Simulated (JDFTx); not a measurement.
YPd(110) slab cut from bulk YPd (space group Cmcm, indices of the conventional cell, lattice of the Materials Project entry mp-1066136, not re-optimised): 10 atoms in 10 planes, a 1x1 cell of 25.40 Å² (|a| = 4.555, |b| = 5.576 Å), 8.0 Å between the outermost planes, Y outermost, slab composition Y6Pd4, cell height 24.0 Å, 6×4×1 k mesh, Fermi smearing 0.01 Ha, no spin polarisation. Whether this polymorph is the ambient one wasn't checked.

Computed with JDFTx (a modified build): PBE, GBRV ultrasoft potentials, plane waves to 20/100 Ha. Vacuum. The outer atoms relax from bulk positions, keeping the cell's symmetry; the lattice is not PBE's own optimum in this code, and that strain can shift the moves by a few hundredths of an ångström. Input:

```
lattice \
  8.6077591895 0.0000000000 0.0000000000 \
  0.0000000000 10.5365364855 0.0000000000 \
  0.0000000000 0.0000000000 45.3534269910
coords-type Lattice
ion Pd 0.2500000000 0.1098728450 -0.0858097420 0
ion Pd 0.7500000000 0.8074136720 -0.0608309640 0
ion Pd 0.2500000000 0.3342524770 0.0608309640 0
ion Pd 0.7500000000 0.0317933040 0.0858097420 0
ion Y 0.7500000000 0.0896601650 -0.1667260830 1
ion Y 0.2500000000 0.6032467210 -0.1265553280 1
ion Y 0.7500000000 0.3140397960 -0.0200853770 0
ion Y 0.2500000000 0.8276263530 0.0200853770 0
ion Y 0.7500000000 0.5384194280 0.1265553280 1
ion Y 0.2500000000 0.0520059840 0.1667260830 1
ion-species pseudo/pd_pbe_v1.4.upf
ion-species pseudo/y_pbe_v1.4.upf
elec-cutoff 20 100
elec-ex-corr gga-PBE
coulomb-interaction Slab 001
coulomb-truncation-embed 0 0 0
kpoint-folding 6 4 1
elec-smearing Fermi 0.01
lcao-params 10
elec-n-bands 83
electronic-scf nIterations 100 energyDiffThreshold 1e-07
ionic-minimize nIterations 10 energyDiffThreshold 1e-5 knormThreshold 4e-4
dump-name vac.$VAR
dump End State Ecomponents EigStats BandEigs Forces ElecDensity IonicPositions Fillings Kpoints Dtot
```

Q: How far do the free atoms of the upper face move along the normal, and how much energy is released?

A: Y (atom 10) -0.16 Å, Y (atom 9) -0.13 Å (positive: outward). The free energy falls by 0.147 eV per cell, 46 mJ/m².
